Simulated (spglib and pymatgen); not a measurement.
Simulated powder pattern, Co Kα, λ = 1.79026 Å (kinematic, ideal powder, no thermal factors, no anomalous dispersion; the 14 strongest lines at most, above 1 %, up to 2θ = 90°):

```json
[
 {"2θ (°)": "22.82", "I/Imax (%)": "44"},
 {"2θ (°)": "32.43", "I/Imax (%)": "24"},
 {"2θ (°)": "32.56", "I/Imax (%)": "23"},
 {"2θ (°)": "36.03", "I/Imax (%)": "100"},
 {"2θ (°)": "43.02", "I/Imax (%)": "16"},
 {"2θ (°)": "43.13", "I/Imax (%)": "15"},
 {"2θ (°)": "46.62", "I/Imax (%)": "18"},
 {"2θ (°)": "52.42", "I/Imax (%)": "12"},
 {"2θ (°)": "52.60", "I/Imax (%)": "12"},
 {"2θ (°)": "54.98", "I/Imax (%)": "14"},
 {"2θ (°)": "60.21", "I/Imax (%)": "12"},
 {"2θ (°)": "60.37", "I/Imax (%)": "12"},
 {"2θ (°)": "76.41", "I/Imax (%)": "8.3"},
 {"2θ (°)": "79.49", "I/Imax (%)": "10"}
]
```

Which structure gives this pattern?
A. Ce2C(NO)2, P-3m1 (No. 164), a = b = 3.9174 Å, c = 8.3612 Å, α = β = 90.00°, γ = 120.00°
B. CsCNO, Ima2 (No. 46), a = 8.0917 Å, b = 6.6672 Å, c = 6.6852 Å, α = β = γ = 90.00°
C. RbCNO, Ima2 (No. 46), a = 7.5322 Å, b = 6.3857 Å, c = 6.4116 Å, α = β = γ = 90.00°
D. Y2C(NO)2, P-3m1 (No. 164), a = b = 3.6990 Å, c = 8.1689 Å, α = β = 90.00°, γ = 120.00°

C, RbCNO, Ima2 (No. 46), a = 7.5322 Å, b = 6.3857 Å, c = 6.4116 Å, α = β = γ = 90.00°

Other candidates: Ce2C(NO)2, DFT-relaxed, Materials Project mp-1025352; CsCNO, DFT-relaxed, Materials Project mp-1225916; Y2C(NO)2, DFT-relaxed, Materials Project mp-546864.

The structure is the DFT-relaxed one (GGA, GGA+U or r2SCAN) of Materials Project entry mp-1219568. Analysis: spglib and pymatgen, 0.01 Å.
